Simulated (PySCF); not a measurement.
CH₆SSiZn, SMILES C[S][Zn][SiH3]. Atoms are numbered in the order given.

```xyz
10

Zn     0.2779     0.1104     0.1364
S     -0.1887    -0.5405    -1.8915
C     -1.9589    -0.9519    -1.6690
H     -2.1090    -1.7579    -0.9356
H     -2.3359    -1.3050    -2.6395
H     -2.5552    -0.0758    -1.3743
Si     0.7699     0.8061     2.3290
H      0.1746    -0.1177     3.3444
H      0.2369     2.1753     2.6100
H      2.2450     0.8439     2.5750
```
Charge 0, spin multiplicity 1.

The structure is a stationary point at ωB97X-D3(BJ)/def2-SVP. The structure was generated by enumeration; whether it is a known compound was not checked. One conformer was computed; it need not be the lowest.

Calculation: PBE/def2-TZVP (PySCF).

Atomic charges (e):

```csv
atom,meta-Löwdin,Mulliken
Zn1,0.93,…
S2,-0.55,…
C3,-0.40,-0.35
H4,0.13,…
H5,0.14,…
H6,0.13,…
Si7,-0.22,0.06
H8,-0.05,-0.02
H9,-0.05,-0.02
H10,-0.05,-0.02
```

Q: Some entries are withheld; supply them. (An estimate is asked for; the answer gives what the named calculation found.)

A: 
- Zn1, Mulliken: 0.14
- S2, Mulliken: -0.23
- H4, Mulliken: 0.14
- H5, Mulliken: 0.14
- H6, Mulliken: 0.14
